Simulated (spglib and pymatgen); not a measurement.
TaBRu in Pmma

```cif
data_B6Ru6Ta6
_chemical_formula_sum 'Ta6 B6 Ru6'
_space_group_name_H-M_alt 'Pmma'
_space_group_IT_number 51
_space_group_name_Hall '-P 2a 2a'
_cell_length_a 10.82235
_cell_length_b 3.14789
_cell_length_c 6.31433
_cell_angle_alpha 90.000
_cell_angle_beta 90.000
_cell_angle_gamma 90.000
loop_
_space_group_symop_operation_xyz
  'x, y, z'
  '-x, -y, -z'
  '-x+1/2, -y, z'
  'x+1/2, y, -z'
  'x+1/2, -y, -z'
  '-x+1/2, y, z'
  '-x, y, -z'
  'x, -y, z'
loop_
_atom_site_label
_atom_site_type_symbol
_atom_site_symmetry_multiplicity
_atom_site_Wyckoff_symbol
_atom_site_fract_x
_atom_site_fract_y
_atom_site_fract_z
_atom_site_occupancy
Ta1 Ta 4 i 0.54357 0.00000 0.22197 1
Ta2 Ta 2 e 0.25000 0.00000 0.14404 1
B1 B 4 j 0.08387 0.50000 0.04987 1
B2 B 2 e 0.25000 0.00000 0.55100 1
Ru1 Ru 4 j 0.12503 0.50000 0.42648 1
Ru2 Ru 2 f 0.75000 0.50000 0.20158 1
```

### Question
Decompose the zone-centre vibrations into irreducible representations and say which are IR or Raman active.

### Answer
Point group mmm, 18 atoms in the primitive cell, 54 modes. Γ = 9Ag + 3B1g + 9B2g + 6B3g + 3Au + 9B1u + 6B2u + 9B3u. Acoustic: B1u + B2u + B3u. IR active: 8B1u + 5B2u + 8B3u. Raman active: 9Ag + 3B1g + 9B2g + 6B3g. Silent: 3Au. (Labels as in phonopy's character tables, standard setting.)

The structure is the DFT-relaxed one (GGA, GGA+U or r2SCAN) of Materials Project entry mp-1205358. Analysis: spglib and pymatgen, 0.01 Å.
